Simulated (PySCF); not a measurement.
Gas-phase reaction: 4 GeH3F + 2 GeF3 + F2 = 6 GeH2F2

Method: PySCF energies plus ideal-gas RRHO corrections (1 bar). † marks an energy on the PBE0/def2-TZVP geometry and frequencies; other levels use their own. CCSD(T) freezes the core. 6-31G* has spherical d functions here. Open shells (unrestricted): GeF3 (multiplicity 2); the rest are closed-shell singlets. B3LYP is the form with VWN-RPA correlation. Ge: all electrons, no relativistic terms. GeF3, GeH2F2: computed as isolated molecules; such fragments, hydroxides, amides, oligomers or adducts are transient or little studied in the gas. CCSD(T) isn't extrapolated to the basis-set limit; its ΔH°(298 K) is -951.2 kJ in def2-SVP and -969.4 kJ in def2-TZVPP. The harmonic model lacks anharmonicity and excited electronic states, which grow with temperature; levels with a mode under 35 cm⁻¹ are left out.

ΔH° and ΔS° at 298 K: B3LYP/6-31G* -888 kJ, -148 J/K; BLYP/def2-TZVP† -868 kJ, -146 J/K; CCSD(T)/def2-TZVPP† -969 kJ, -146 J/K; HF/def2-TZVP† -966 kJ, -146 J/K; M06-2X/def2-TZVP† -996 kJ, -146 J/K.

With the heat capacities included, give log10 K (1 bar) at 500, 600, 1600, 1800, 2500 K from B3LYP/6-31G*, BLYP/def2-TZVP†, CCSD(T)/def2-TZVPP†, HF/def2-TZVP†, M06-2X/def2-TZVP†.


```tsv
T (K)	B3LYP/6-31G*	BLYP/def2-TZVP†	CCSD(T)/def2-TZVPP†	HF/def2-TZVP†	M06-2X/def2-TZVP†
500	85.0	83.1	93.7	93.3	96.4
600	69.6	68.0	76.8	76.5	79.1
1600	21.5	21.0	24.3	24.2	25.2
1800	18.3	17.9	20.8	20.7	21.6
2500	11.2	11.0	13.1	13.0	13.7
```
